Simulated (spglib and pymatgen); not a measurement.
**Fe₃Ge in Fm-3m**

Space group Fm-3m (No. 225); a = b = c = 5.7512 Å, α = β = γ = 90.00°

| atom | site | symmetry | x | y | z |
|---|---|---|---|---|---|
| Fe | 4b | m-3m | 0.5000 | 0.5000 | 0.5000 |
| Fe | 8c | -43m | 0.2500 | 0.2500 | 0.2500 |
| Ge | 4a | m-3m | 0.0000 | 0.0000 | 0.0000 |

All Fe atoms are moved by 0.15 Å along [100], the rest is kept.

### Question
Give the symmetry of the changed crystal and its independent sites.

### Answer
Tetragonal, point group 4mm (order 8, from 48), Pearson symbol tI8. Geometry alone; nothing is said of energy. Sites in one of the equivalent settings:

Space group I4mm (No. 107); a = 4.0667 Å, b = 4.0667 Å, c = 5.7512 Å, α = 90.00°, β = 90.00°, γ = 90.00°

```
atom  site  symmetry       x       y       z
----  ----  --------  ------  ------  ------
Fe      2a       4mm  0.0000  0.0000  0.5261
Fe      4b      2mm.  0.0000  0.5000  0.2761
Ge      2a       4mm  0.0000  0.0000  0.0000
```

Structure: Materials Project mp-20711, relaxed with DFT. Analysis: spglib and pymatgen, 0.01 Å.
